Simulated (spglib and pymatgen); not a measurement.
CaLaFeSbO$_{6}$: triclinic, a = 5.5430 Å, b = 5.6860 Å, c = 7.9856 Å, α = 90.40°, β = 90.50°, γ = 91.80°.

Task: Compute d for (3 0 -1) and (-1 3 3) and their interplanar angle.

Result: d(3 0 -1) = 1.803 Å, d(-1 3 3) = 1.494 Å, angle between normals 111.2°; both lie in the zone [3 -8 9].

Task: Compute d for (3 0 -1) and (1 -1 3) and their interplanar angle.

Result: d(3 0 -1) = 1.803 Å, d(1 -1 3) = 2.220 Å, angle between normals 78.6°; both lie in the zone [-1 -10 -3].

Task: Compute d for (-2 3 -1) and (021) and their interplanar angle.

Result: d(-2 3 -1) = 1.557 Å, d(021) = 2.671 Å, angle between normals 46.4°; both lie in the zone [5 2 -4].

The structure is the DFT-relaxed one (GGA, GGA+U or r2SCAN) of Materials Project entry mp-1639336. Worked out with spglib and pymatgen to 0.01 Å.
